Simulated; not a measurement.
We look at the energy of the reaction as written. Reaction: 2 cell B + Al (fcc) → cell A. Negative: the products are lower in energy.

Cell A: a cell of composition Al73, 2.57 g/cm³, strained in plane, with a, b and their angle held at those of Al (fcc, Fm-3m); spin state with PBE: run without spin, k-point mesh 5×4×2.
```
Al
1.0
    8.08222     0.00000    -0.00002
    0.00000     9.03620    -0.00109
   -0.00004    -0.00202    17.45667
Al
73
Cartesian
  0.01207   9.07629  17.45476
  0.01239   5.31800   2.05632
  0.01210   1.77899   3.99558
  0.01212   7.22189   5.81669
  8.09419   3.62159   7.43649
  1.82824   7.22717   1.33698
  2.02047   3.57269   3.01735
  2.06225   0.01852   4.81607
  2.03718   5.43452   6.77319
  2.02792   1.79051   8.72792
  1.98838   4.46994  -0.00008
  2.04477   0.87683   2.02322
  2.02709   6.30110   3.99465
  2.02849   2.69664   5.78420
  2.04274   8.14388   7.43864
  0.01241   2.64385   1.30888
  0.01248   8.15927   3.12749
  0.01218   4.53595   4.82005
  0.01205   0.91151   6.77154
  8.09434   6.32278   8.72733
  0.01204   0.91109  10.68446
  0.01215   4.53580  12.63549
  0.01242   8.15913  14.32815
  0.01237   2.64449  16.14689
  2.04257   8.14313  10.01568
  2.02838   2.69637  11.67167
  2.02693   6.30107  13.46006
  2.04469   0.87739  15.43246
  2.03715   5.43400  10.68173
  2.06175   0.01845  12.64006
  2.02038   3.57342  14.43833
  1.83112   7.22778  16.11696
  8.09418   3.62094  10.01900
  0.01209   7.22154  11.63830
  0.01208   1.77899  13.46060
  0.01234   5.31920  15.40019
  4.05306   9.29206  17.45389
  4.05340   5.33116   2.27211
  4.05324   1.77476   3.95582
  4.05313   7.22677   5.77537
  4.05313   3.60399   7.44949
  6.27910   7.22715   1.33728
  6.08644   3.57268   3.01737
  6.04408   0.01827   4.81572
  6.06922   5.43459   6.77325
  6.07813   1.79053   8.72790
  6.11893   4.47007  -0.00006
  6.06201   0.87673   2.02331
  6.07966   6.30100   3.99475
  6.07785   2.69661   5.78403
  6.06357   8.14393   7.43857
  4.05356   2.75118   1.31010
  4.05331   8.09636   2.90783
  4.05331   4.51350   4.89431
  4.05321   0.91621   6.75654
  4.05323   6.30071   8.72723
  4.05319   0.91565  10.69943
  4.05330   4.51365  12.56111
  4.05330   8.09732  14.54390
  4.05353   2.75167  16.14530
  6.06369   8.14317  10.01569
  6.07792   2.69636  11.67180
  6.07976   6.30098  13.45996
  6.06203   0.87729  15.43236
  6.06922   5.43407  10.68162
  6.04456   0.01823  12.64035
  6.08646   3.57343  14.43830
  6.27613   7.22776  16.11670
  4.05310   3.60326  10.00618
  4.05312   7.22636  11.67887
  4.05323   1.77516  13.49961
  4.05332   5.33231  15.18340
  4.05388   6.56845  17.45719
```

Cell B: a cell of composition Al36, 2.58 g/cm³, strained in plane, with a, b and their angle held at those of Al (fcc, Fm-3m); spin state with PBE: run without spin, k-point mesh 9×4×2.
```
Al
1.0
    4.04111     0.00000     0.00000
    0.00000     9.03620    -0.00063
    0.00000    -0.00118    17.14988
Al
36
Direct
  0.00000   0.99919   0.00000
  0.00000   0.59771   0.11286
  0.00000   0.19740   0.22628
  0.00000   0.79978   0.33017
  0.00000   0.40202   0.42536
  0.50000   0.79798   0.07461
  0.50000   0.40022   0.16980
  0.50000   0.00260   0.27369
  0.50000   0.60229   0.38712
  0.50000   0.20081   0.49998
  0.50000   0.49919   0.00000
  0.50000   0.09771   0.11286
  0.50000   0.69740   0.22628
  0.50000   0.29978   0.33017
  0.50000   0.90202   0.42536
  0.00000   0.29798   0.07461
  0.00000   0.90022   0.16980
  0.00000   0.50260   0.27369
  0.00000   0.10229   0.38712
  0.00000   0.70081   0.49998
  0.00000   0.10214   0.61284
  0.00000   0.50258   0.72628
  0.00000   0.90032   0.83017
  0.00000   0.29820   0.92535
  0.50000   0.90180   0.57463
  0.50000   0.29968   0.66981
  0.50000   0.69742   0.77369
  0.50000   0.09786   0.88713
  0.50000   0.60214   0.61284
  0.50000   0.00258   0.72628
  0.50000   0.40032   0.83017
  0.50000   0.79820   0.92535
  0.00000   0.40180   0.57463
  0.00000   0.79968   0.66981
  0.00000   0.19742   0.77369
  0.00000   0.59786   0.88713
```

Reference: Al (fcc, Fm-3m), 2 atoms in the cell, the relaxed perfect crystal repeated, atoms not moved again, k-point mesh 9×4×39 on the run's own vectors.

All numbers come from an electronic-structure code, plane waves with PAW, the program's default PAW set, cutoff 420 eV, 500 eV for r2SCAN. The structures are at rest with PBE, within the held lattices; other levels are single points on them. Neutral cells; Fermi-Dirac smearing of at most 0.10 eV in the solids, energies taken to zero width. The lattices are those relaxed with PBE or held as stated, so at other levels the solids can be strained, which adds to the spread. Larger cells are relaxed from a start prepared with the learned potential CHGNet, on a coarser mesh till forces fall under 0.03 eV/Å, which some starts already meet. A dispersion term (D3(BJ), or D4 for r2SCAN) was computed beside these levels and is taken off wherever the name lacks it. The PAW files were made for PBE and serve at the other functionals too. Space groups of crystals are read within 0.01 Å. Nuclei at rest; no vibrational terms. No structure search was made; lower ones may exist. Values are for these cell sizes. The cells' k-point meshes differ in density, so the last digit is unsettled. Cell A has symmetry Pmm2 within 0.02 Å and got no random move, so less symmetric positions, which may lie lower, weren't tried. Cell B has symmetry Cmcm within 0.02 Å and got no random move, so less symmetric positions, which may lie lower, weren't tried.

Task: Estimate the value that PBE returns for this input.

Result: 0.13 eV, for 2 cell B + Al (fcc) → cell A.

Task: List the value at the remaining levels and say how far they part.

Result: 
```
Method  value (eV)  less PBE
------  ----------  --------
r2SCAN        0.29      0.16
```

The levels shown span 0.16 eV, from PBE (0.13) to r2SCAN (0.29).
